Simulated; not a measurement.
# The gap of K6S2BrF (antiperovskite-derived) (P4/mmm): a ladder of methods and an error budget, part 2 of 2

The study climbs from cheap functionals to G0W0 on K6S2BrF (antiperovskite-derived) (P4/mmm) and then asks what each convergence step is worth.

Density functionals, hybrids, G0W0, plane waves, PAW. Known limits of the many-body steps: not at the basis limit; no spin-orbit coupling; coarse k mesh.

So far. Step 4 (PBEsol+SOC): The gap stands −0.02 eV against PBEsol. Step 5 (r2SCAN): The gap stands +0.40 eV against PBEsol.

**6. HSE06**

The screened hybrid is the usual rung above semilocal functionals: a quarter of exact exchange, cut off beyond a few ångström.

This step: DFT, HSE06, plane waves, PAW.

Contents of input.yaml:

```yaml
crystal:
  lattice:
    - [5.7974571385, 0.0, 0.0]
    - [0.0, 5.7974571385, 0.0]
    - [0.0, 0.0, 11.5994874173]
  atoms:
    - { symbol: F, position: [0.0, 0.0, 0.0] }
    - { symbol: Br, position: [0.0, 0.0, 0.5] }
    - { symbol: S, position: [0.5, 0.5, 0.249777502] }
    - { symbol: S, position: [0.5, 0.5, 0.750222498] }
    - { symbol: K, position: [0.5, 0.5, 0.0] }
    - { symbol: K, position: [0.5, 0.5, 0.5] }
    - { symbol: K, position: [0.5, 0.0, 0.246634273] }
    - { symbol: K, position: [0.5, 0.0, 0.753365727] }
    - { symbol: K, position: [0.0, 0.5, 0.246634273] }
    - { symbol: K, position: [0.0, 0.5, 0.753365727] }
kpoints:
  mp_grid: { grid: [4, 4, 2] }
  band_path:
    path:
      - [0.0, 0.0, 0.0]
      - [0.0, 0.5, 0.0]
      - [0.5, 0.5, 0.0]
      - [0.0, 0.0, 0.5]
      - [0.0, 0.5, 0.5]
      - [0.5, 0.5, 0.5]
    npoints: 1
hamiltonian:
  xc: hse06
scf:
  occupations: { method: fixed }
  n_extra_bands: 7
output:
  eigenvalues: true
  write_density: true
  write_potential: true
  elf: true
  volumetric_format: npy
```

The run is started by

```bash
> dft run input.yaml --threads 4 --pin off --max-ram 17510MiB --backend cpu --events-out ev --progress --plain --runs-dir out
```

Numbers of over 12 decimals in the logs are rounded to 6 here.

Output:

```text
[...]
davidson cushion auto → on  (no smearing: the cushion is to keep the highest requested band from converging to the state above it; pin scf.eigensolver.cushion to override)
Crystal: 10 atoms, lattice volume = 389.865 Å³
Basis set: ecut = 420 eV, 7595 PW (Γ)
Bands: 47, of which v1, the nominal top of the filled ones, is band 40 counted from 1 (39 counted from 0)
Symmetry: 16 space group operations
[...]
k-points: 12 of 32
[...]
E sigma→0 (E₀):  -14640.500483 eV
Fermi energy:    0.991163 eV
[...]
--- Band table (eV; the first three rows and the last of 12) ---
  k-point 0: bands = [... 36 lower, 0.8917, 0.9888, 0.9912, 0.9912, 3.7667, 5.2506, 5.5484, 6.1212, ... 3 higher]
  k-point 1: bands = [... 36 lower, 0.9339, 0.9339, 0.9475, 0.9475, 4.2211, 4.3451, 5.9692, 6.2473, ... 3 higher]
  k-point 2: bands = [... 36 lower, 0.5180, 0.8546, 0.9398, 0.9406, 4.2815, 5.5028, 5.8709, 6.2209, ... 3 higher]
  k-point 11: bands = [... 36 lower, 0.0704, 0.0704, 0.3757, 0.3841, 6.1239, 6.2254, 6.5370, 6.5370, ... 3 higher]
[key lines of the parts left out:]
Free energy (F): -14640.500483 eV
```

The job ended after 2.3 min (4 threads of Arm Neoverse V2, shared host; peak memory 8.6 GiB; 8.5 min of CPU time).

Numbers from this step:

```
gap                  : 2.776 eV
valence top at       : Γ
conduction bottom at : Γ
least direct gap     : 2.776 eV
```

The gap stands +0.96 eV against PBEsol.

**7. G0W0, 2×2×2 mesh, 223 empty bands, screening to 40 eV**

G0W0 replaces the xc potential by the self-energy, built once from these orbitals. Only a window of levels is corrected, while the sums run over the empty bands that the input names.

This step: G0W0 on PBEsol, plane waves, PAW.

input.yaml: that of step 6 with these lines changed.

```diff
@@ -17,22 +17,12 @@
 kpoints:
-  mp_grid: { grid: [4, 4, 2] }
-  band_path:
-    path:
-      - [0.0, 0.0, 0.0]
-      - [0.0, 0.5, 0.0]
-      - [0.5, 0.5, 0.0]
-      - [0.0, 0.0, 0.5]
-      - [0.0, 0.5, 0.5]
-      - [0.5, 0.5, 0.5]
-    npoints: 1
+  mp_grid: { grid: [2, 2, 2] }
 hamiltonian:
-  xc: hse06
+  xc: pbesol
 scf:
   occupations: { method: fixed }
-  n_extra_bands: 7
-output:
-  eigenvalues: true
-  write_density: true
-  write_potential: true
-  elf: true
-  volumetric_format: npy
+gw:
+  n_empty_bands: 223
+  ecut_chi: 40
+  qp_bands: [v3, c3]
+  qp_kpoints: band_edges
+  screening: { model: contour_deformation }
```

Output:

```text
[...]
Crystal: 10 atoms, lattice volume = 389.865 Å³
Basis set: ecut = 420 eV, 7595 PW (Γ)
Bands: 50, of which v1, the nominal top of the filled ones, is band 40 counted from 1 (39 counted from 0)
Symmetry: 16 space group operations
[...]
k-points: 6 of 8
[...]
1    39      1.5795   -17.7673     2.4927   -14.3265  0.7528     0.5913     0.6314  root
[...]
5    40      1.0166   -16.7511     2.4540   -13.3552  0.7448     0.0277     0.0747  root
     5    41      5.6970    -3.4929    -2.8537    -7.1508  0.8107     6.5261     6.5012  root
     5    42      5.8365    -2.8302    -2.7380    -6.3368  0.8152     6.6285     6.6050  root
     5    43      6.1594    -4.1423    -2.7436    -7.6955  0.7999     6.9980     6.9690  root
[key lines of the parts left out:]
SCF converged after 8 iterations
Free energy (F): -14412.377611 eV
Fermi energy:    1.626627 eV
```

The job ended after 27 s (4 threads; peak memory 1.8 GiB; 1.7 min of CPU time).

This step gave:

```
bands summed                                 : 263
RPA ε∞ on this mesh (eigenvalues)            : 2.451, 2.723, 2.723
plane waves in the screening matrix          : 203
G0W0 gap on the mesh                         : 3.272 eV
k of the valence top                         : 0, 0, 0
k of the conduction bottom                   : 0, 0, 0
starting gap on the mesh                     : 1.793 eV
least direct G0W0 gap on the computed points : 3.272 eV
```

The gap on the mesh goes from 1.79 eV to 3.27 eV, a correction of +1.48 eV. Between the two edge states, bare exchange in place of the xc potential would open the gap by 6.55 eV, and correlation takes back 5.08 eV. The start differs from the 1.82 eV found before because the density comes from another mesh.

**8. G0W0, 2×2×2 mesh, 885 empty bands, screening to 100 eV**

Another rung: the empty bands reach about as high as the screening cutoff, so the two stay in balance.

input.yaml: that of step 7 with these lines changed.

```diff
@@ -23,4 +23,4 @@
 gw:
-  n_empty_bands: 223
-  ecut_chi: 40
+  n_empty_bands: 885
+  ecut_chi: 100.0
   qp_bands: [v3, c3]
```

Output:

```text
[...]
Crystal: 10 atoms, lattice volume = 389.865 Å³
Basis set: ecut = 420 eV, 7595 PW (Γ)
Bands: 50, of which v1, the nominal top of the filled ones, is band 40 counted from 1 (39 counted from 0)
Symmetry: 16 space group operations
[...]
k-points: 6 of 8
[...]
SCF iter   1: F=—  HF=-14412.411449 eV  |F-HF|=—  |Δ(HF+E_count)|=         —  Δρ=4.62e-3  dr2=1.26e-1  ethr=1.77e-3  ⟨swp⟩=5.0  Hψ=1047  notcnv=0  defer=42
[...]
SCF iter   8: F=-14412.377611 eV  HF=-14412.377611 eV  |F-HF|=4.93e-8  |Δ(HF+E_count)|=   4.68e-7  Δρ=2.31e-6  dr2=3.07e-8  ethr=1.25e-10  ⟨swp⟩=16.8  Hψ=1556  notcnv=0
SCF 1 converged in 8 iterations: F = -14412.377611 eV  dr2 = 3.07e-8
[...]
G₀W₀ screening: q 1/6
[... further progress lines ...]
SCF converged after 8 iterations
Free energy (F): -14412.377611 eV
[...]
Internal energy: -14412.377611 eV  (E = F + TS)
E sigma→0 (E₀):  -14412.377611 eV
Fermi energy:    1.626627 eV
[...]
--- Band table (eV; the first three rows and the last of 6) ---
  k-point 0: bands = [... 36 lower, 1.5224, 1.6226, 1.6266, 1.6266, 3.4198, 4.8852, 5.1639, 5.7221, ... 6 higher]
  k-point 1: bands = [... 36 lower, 1.5675, 1.5675, 1.5795, 1.5795, 3.8561, 4.0289, 5.5832, 5.8413, ... 6 higher]
  k-point 2: bands = [... 36 lower, 0.8171, 1.4477, 1.5192, 1.5223, 4.8864, 5.1233, 5.5001, 6.2293, ... 6 higher]
  k-point 5: bands = [... 36 lower, 0.7529, 0.7529, 1.0104, 1.0166, 5.6970, 5.8365, 6.1594, 6.1594, ... 6 higher]
[...]
`?` marks the rows in doubt; gw_qp.tsv's column doubts and the gw_qp event give each row's grounds
[...]
0    38      1.6226   -17.8087     2.0689   -14.4975  0.7458     0.3026     0.3804  root
     0    39      1.6266   -17.9583     2.1793   -14.4983  0.7435     0.2560     0.3459  root
     0    40      1.6266   -17.9583     2.1793   -14.4983  0.7435     0.2560     0.3459  root
     0    41      3.4198    -2.9533    -2.7240    -6.1940  0.8254     3.9439     3.9364  root
     0    42      4.8852    -3.3735    -2.8584    -6.8332  0.8044     5.5029     5.4865  root
     0    43      5.1639    -4.5098    -2.8540    -8.0406  0.7983     5.8532     5.8406  root
     1    38      1.5675   -17.7987     2.1880   -14.3297  0.7428     0.1942     0.2864  root
     1    39      1.5795   -17.7673     2.1604   -14.3265  0.7434     0.2077     0.2992  root
     1    40      1.5795   -17.7673     2.1604   -14.3265  0.7434     0.2077     0.2992  root
     1    41      3.8561    -3.9170    -2.7445    -7.2408  0.8140     4.4458     4.4353  root
     1    42      4.0289    -3.3596    -2.6760    -6.5587  0.8188     4.5608     4.5520  root
     1    43      5.5832    -3.1942    -2.8840    -6.7768  0.8086     6.2995     6.2818  root
     2    38      1.4477   -17.4667     2.1659   -14.0220  0.7422     0.0740     0.1689  root
     2    39      1.5192   -17.4691     2.0552   -14.1649  0.7457     0.1889     0.2702  root
     2    40      1.5223   -17.6036     2.1525   -14.1688  0.7435     0.1477     0.2401  root
     2    41      4.8864    -3.4983    -2.8275    -6.9544  0.8113     5.5274     5.5150  root
     2    42      5.1233    -4.4704    -2.7520    -7.8806  0.8069     5.7960     5.7816  root
     2    43      5.5001    -2.9858    -2.8122    -6.3928  0.8126     6.1071     6.0948  root
     3    38      1.1421   -17.1599     2.1659   -13.7653  0.7370    -0.1841    -0.0866  root
     3    39      1.4831   -17.5296     2.1586   -14.0906  0.7428     0.1092     0.2028  root
     3    40      1.4857   -17.5341     2.1586   -14.0950  0.7429     0.1119     0.2054  root
     3    41      5.0438    -3.7044    -2.9006    -7.2693  0.8079     5.7223     5.7081  root
     3    42      5.2250    -3.0265    -2.7442    -6.3520  0.8152     5.8186     5.8062  root
     3    43      5.2353    -4.1282    -2.7166    -7.4949  0.8093     5.9009     5.8854  root
     4    38      0.8169   -19.6381     3.0780   -15.2735  0.7157    -0.5746    -0.4698  root ?
     4    39      0.8169   -19.6381     3.0780   -15.2735  0.7157    -0.5746    -0.4698  root ?
     4    40      1.4450   -17.3188     2.0521   -14.0193  0.7452     0.1155     0.1977  root
     4    41      5.4994    -3.0834    -2.8282    -6.5299  0.8148     6.1304     6.1176  root
     4    42      6.1574    -3.3749    -3.1461    -7.2242  0.8072     6.8779     6.8604  root
     4    43      6.1786    -4.2590    -2.8234    -7.7877  0.7963     6.9052     6.8838  root
     5    38      0.7529   -21.1871     3.6452   -16.2337  0.7038    -0.6702    -0.5553  root ?
     5    39      1.0104   -16.7766     2.1733   -13.3709  0.7354    -0.3244    -0.2219  root ?
     5    40      1.0166   -16.7511     2.1696   -13.3552  0.7355    -0.3154    -0.2097  root ?
     5    41      5.6970    -3.4929    -2.9454    -7.1508  0.8093     6.4279     6.4096  root
     5    42      5.8365    -2.8302    -2.8324    -6.3368  0.8141     6.5276     6.5105  root
     5    43      6.1594    -4.1423    -2.8319    -7.6955  0.7979     6.9023     6.8807  root
```

Elapsed: 4.7 min, on 4 threads; peak memory 7.8 GiB; 18 min of CPU time.

This step gave:

- bands summed: 925
- RPA ε∞ on this mesh (eigenvalues): 2.423, 2.688, 2.688
- plane waves in the screening matrix: 927
- q-points in the mesh: 8
- G0W0 gap on the mesh: 3.556 eV
- k of the valence top: 0, 0, 0
- k of the conduction bottom: 0, 0, 0
- starting gap on the mesh: 1.793 eV
- Z at the valence top: 0.7458
- Z at the conduction bottom: 0.8254
- least direct G0W0 gap on the computed points: 3.556 eV

Against the run with 2×2×2 mesh, 223 empty bands, screening to 40 eV, the gap moves by +0.28 eV.

Limits: finite bands, cutoff and mesh; no spin-orbit coupling; coarse k mesh. v1 is the top filled band, c1 the lowest empty one. The levels before and after the correction (eV, zero at the valence-band top of each column):

```tsv
	conduction bottom	valence top
Kohn-Sham	1.79	0.00
G0W0	3.56	0.00
```

```tsv
	level	occupation	energy (eV)
Kohn-Sham	Γ v3	2	-0.004
Kohn-Sham	Γ v2-v1	2	0.000
Kohn-Sham	Γ c1	0	1.793
Kohn-Sham	Γ c2	0	3.259
Kohn-Sham	Γ c3	0	3.537
G0W0	Γ v3	2	0.000
G0W0	Γ v2-v1	2	-0.035
G0W0	Γ c1	0	3.556
G0W0	Γ c2	0	5.106
G0W0	Γ c3	0	5.460
```

The parts of the quasiparticle energy at the two band edges (eV; QP = start + Σx + Σc − Vxc):

```tsv
run	edge	start	Σx	Σc	Vxc	Z	QP
263 bands	valence top	1.62	-17.81	2.41	-14.50	0.76	0.72
263 bands	conduction bottom	3.42	-2.95	-2.67	-6.19	0.83	3.99
925 bands	valence top	1.62	-17.81	2.07	-14.50	0.75	0.38
925 bands	conduction bottom	3.42	-2.95	-2.72	-6.19	0.83	3.94
```

**9. The ladder**

Times are wall times on 4 threads of Arm Neoverse V2, shared host, good to a factor of about two. G0W0 rows are gaps on the mesh, lowered by the amount that the mesh misses the start's edges, a rough step that assumes the same correction there.

```tsv
level	gap (eV)	least direct gap (eV)	time
PBEsol	1.82	1.82	11 s
PBEsol+SOC	1.80	1.80	45 s
r2SCAN	2.22	2.22	11 s
HSE06	2.78	2.78	2.3 min
G0W0@PBEsol (223 empty bands)	3.27	-	27 s
G0W0@PBEsol (885 empty bands)	3.56	-	4.7 min
```

**10. Adding up the best estimate**

```tsv
term	eV	running total (eV)
G0W0 on the mesh, top rung	3.556	3.556
to the limit, by a line in one over the bands through the two top rungs	+0.113	3.669
spin-orbit change, from PBEsol	−0.022	3.647
```

**11. Results**

| Property | Result |
| --- | --- |
| PBEsol gap | 1.82 eV, direct |
| HSE06 | 2.78 eV |
| G0W0, top rung on the mesh | 3.56 eV |
| best estimate, G0W0@PBEsol with spin-orbit change | 3.65 eV |
| GW settings of the top rung | 2×2×2 mesh, 885 empty bands, screening to 100 eV |
| known limits | one-shot GW, static lattice; one k mesh, untested; coarse k mesh |

The best estimate for G0W0@PBEsol is 3.65 eV, direct on the mesh, against 1.80 eV at the start (both with spin-orbit coupling). The limit rests on the two highest rungs, unchecked by another pair. Among the functionals HSE06 comes nearest: −0.89 eV from the estimate without its spin-orbit term (3.67 eV). All runs took 8.9 min, 58 % of it in G0W0. The 2×2×2 mesh is coarse for this cell (its supercell is 12 Å along the shortest edge). The RPA ε∞ on it, from the PBEsol start, is 2.42 and 2.69; such meshes misread the long-range screening, most where the gap is narrow.

[Paths, hosts, dates, memory and timing lines, banners, echoed tables and standing remarks are left out of the program output.]

[Logs are printed without paths, hosts, clocks, repeated set-up lines and the standing remarks that a program may print on its own settings, such as how far it seeks lower states.]

[Runs of the session that timed out or met a known fault of the program may be left out.]

[Cells called generated may have been cut or substituted from an entry of the Crystallography Open Database or the Materials Project.]

[Hosts, paths, dates, database ids (printed as entryN), source tags and the programs' standing remarks are cut or masked in the printed files.]
